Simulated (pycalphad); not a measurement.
All values are pycalphad results on the COST 507 light-alloy database (1999) (1 atm), not direct measurements. The data set is of 1999 and partly superseded. Phase fractions are per mole of atoms. Kinetics are ignored, which matters at the lower temperatures.

### Question
Give the equilibrium state of Al-3.42Li-1.03Mg (at.%) at 380 K.

### Answer
fcc, fraction 0.943, with 0.77 Li, 1.1 Mg at.%; ALLI, fraction 0.057, with 47.5 Li, <0.01 Mg at.%.

### Question
Give the equilibrium state of Al-3.42Li-1.03Mg (at.%) at 920 K.

### Answer
```
T = 920.00 K, P = 101325 Pa, N = 1 mol of atoms
G = -39149 J/mol, H = 18026 J/mol, S = 62.15 J/(mol K)  (SER reference)
chemical potentials (J/mol): Al -37376, Li -78793, Mg -71947
phase             fraction      x(Al)      x(Li)      x(Mg)
FCC_A1              0.8954     0.9581     0.0337     0.0082
LIQUID              0.1046     0.9334     0.0387     0.0278
```

Database names, with the compositions (at.%) that they take in these runs: ALLI: Al 52 Li 47. FCC_A1 is fcc.
